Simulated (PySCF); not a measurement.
C₅H₅FS, SMILES Cc1ccc(F)s1, GFN2-xTB optimised geometry.

```
12

C     -1.63    -1.90     0.00
C     -0.70    -0.74     0.00
C      0.65    -0.74     0.00
C      1.23     0.55     0.00
C      0.28     1.51     0.00
F      0.47     2.83     0.00
S     -1.34     0.88     0.00
H     -2.26    -1.89    -0.89
H     -1.06    -2.83     0.02
H     -2.28    -1.88     0.87
H      1.24    -1.64     0.00
H      2.28     0.76     0.00
```

Density from B3LYP/def2-TZVP (PySCF 2.14.0) at that geometry.

Minimum of the electron density along straight lines between bonded atoms, close to the bond critical point (lines longer than 1.1 times the sum of covalent radii, or with two minima, are not listed):

```json
[
 {"bond": "C1–C2", "length / Å": "1.487", "ρ at the minimum / e bohr⁻³": "0.264", "∇²ρ there / e bohr⁻⁵": "-0.70", "position (fraction from the first atom)": "0.48"},
 {"bond": "C2–C3", "length / Å": "1.357", "ρ at the minimum / e bohr⁻³": "0.338", "∇²ρ there / e bohr⁻⁵": "-1.00", "position (fraction from the first atom)": "0.51"},
 {"bond": "C3–C4", "length / Å": "1.417", "ρ at the minimum / e bohr⁻³": "0.303", "∇²ρ there / e bohr⁻⁵": "-0.87", "position (fraction from the first atom)": "0.50"},
 {"bond": "C4–C5", "length / Å": "1.352", "ρ at the minimum / e bohr⁻³": "0.341", "∇²ρ there / e bohr⁻⁵": "-1.02", "position (fraction from the first atom)": "0.47"},
 {"bond": "C5–F6", "length / Å": "1.335", "ρ at the minimum / e bohr⁻³": "0.271", "∇²ρ there / e bohr⁻⁵": "[?]", "position (fraction from the first atom)": "0.33"},
 {"bond": "C2–S7", "length / Å": "1.742", "ρ at the minimum / e bohr⁻³": "0.209", "∇²ρ there / e bohr⁻⁵": "[?]", "position (fraction from the first atom)": "0.47"},
 {"bond": "C5–S7", "length / Å": "1.731", "ρ at the minimum / e bohr⁻³": "0.215", "∇²ρ there / e bohr⁻⁵": "[?]", "position (fraction from the first atom)": "0.50"},
 {"bond": "C1–H8", "length / Å": "1.090", "ρ at the minimum / e bohr⁻³": "0.280", "∇²ρ there / e bohr⁻⁵": "-0.96", "position (fraction from the first atom)": "0.64"},
 {"bond": "C1–H9", "length / Å": "1.087", "ρ at the minimum / e bohr⁻³": "0.281", "∇²ρ there / e bohr⁻⁵": "-0.97", "position (fraction from the first atom)": "0.64"},
 {"bond": "C1–H10", "length / Å": "1.089", "ρ at the minimum / e bohr⁻³": "0.280", "∇²ρ there / e bohr⁻⁵": "-0.96", "position (fraction from the first atom)": "0.64"},
 {"bond": "C3–H11", "length / Å": "1.075", "ρ at the minimum / e bohr⁻³": "0.290", "∇²ρ there / e bohr⁻⁵": "-1.04", "position (fraction from the first atom)": "0.64"},
 {"bond": "C4–H12", "length / Å": "1.074", "ρ at the minimum / e bohr⁻³": "0.290", "∇²ρ there / e bohr⁻⁵": "-1.05", "position (fraction from the first atom)": "0.65"}
]
```

Task: Complete the blanks.

Result: 
- C5–F6, ∇²ρ there / e bohr⁻⁵: -0.07
- C2–S7, ∇²ρ there / e bohr⁻⁵: -0.41
- C5–S7, ∇²ρ there / e bohr⁻⁵: -0.45
